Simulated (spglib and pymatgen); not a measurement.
CeInCu: hexagonal, a = 7.5110 Å, b = 7.5110 Å, c = 4.1867 Å, α = 90.00°, β = 90.00°, γ = 120.00°.

Q: Give the spacings of the planes (0 -1 1) and (0 3 -1) and the angle between them.

A: d(0 -1 1) = 3.521 Å, d(0 3 -1) = 1.925 Å, angle between normals 150.1°; both lie in the zone [-1 0 0].

Q: Compute d for (0 -1 3) and (102) and their interplanar angle.

A: d(0 -1 3) = 1.365 Å, d(102) = 1.993 Å, angle between normals 26.0°; both lie in the zone [-2 3 1].

Q: Give the spacings of the planes (221) and (132) and the angle between them.

A: d(221) = 1.713 Å, d(132) = 1.367 Å, angle between normals 21.4°; both lie in the zone [1 -3 4].

Structure: Materials Project mp-20665, relaxed with DFT. (spglib and pymatgen; tolerance 0.01 Å.)
